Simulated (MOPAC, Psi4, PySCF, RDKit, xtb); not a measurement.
Two geometries of C3H6O2, SMILES OCCC=O, relaxed at B3LYP-D3(BJ)/def2-SVP with one dihedral held; other torsions can differ between them too.

Structure A

```
11

O      0.2040     1.9334    -0.1049
C      0.9633     1.0190    -0.3319
C      0.6049    -0.4369    -0.1794
C     -0.7471    -0.6564     0.5037
O     -1.8074    -0.0707    -0.2061
H      2.0046     1.2281    -0.6909
H      0.5997    -0.8710    -1.1980
H      1.4276    -0.9441     0.3575
H     -0.6853    -0.2773     1.5447
H     -0.9514    -1.7369     0.5701
H     -1.6371     0.8839    -0.1978
```

Structure B

```
11

O     -0.7288     1.9171     0.4447
C     -1.0082     1.0326    -0.3330
C     -0.6345    -0.4162    -0.1382
C      0.7642    -0.6843     0.5037
O      1.5079     0.4573     0.8233
H     -1.6257     1.2595    -1.2395
H     -0.7413    -0.9398    -1.1015
H     -1.4351    -0.8223     0.5085
H      0.6181    -1.3376     1.3884
H      1.3655    -1.2681    -0.2118
H      0.8984     1.1294     1.1694
```

Task: Which is lower in energy at the level DF-MP2 (frozen core)/cc-pVTZ // B3LYP-D3(BJ)/def2-SVP (Psi4), and by how much?

Result: A is lower, by 6.91 kcal/mol (dihedral C2–C3–C4–O5: 60° in A, 0° in B).

E(B) − E(A) in kcal/mol at the other levels, on the same two geometries: MMFF94 // B3LYP-D3(BJ)/def2-SVP (RDKit) 8.78; PBE/def2-TZVP // B3LYP-D3(BJ)/def2-SVP (Psi4) 5.89; PBE-D3(BJ)/def2-TZVP // B3LYP-D3(BJ)/def2-SVP (Psi4) 5.93; HF/cc-pVTZ // B3LYP-D3(BJ)/def2-SVP (Psi4) 7.56; UFF // B3LYP-D3(BJ)/def2-SVP (RDKit) 18.44; PM6, restricted, heats of formation // B3LYP-D3(BJ)/def2-SVP (MOPAC) 3.23; PM3, restricted, heats of formation // B3LYP-D3(BJ)/def2-SVP (MOPAC) 3.19; GFN1-xTB // B3LYP-D3(BJ)/def2-SVP (xtb) 3.89; restricted B3LYP/6-31G*, spherical d // B3LYP-D3(BJ)/def2-SVP (PySCF) 6.24.
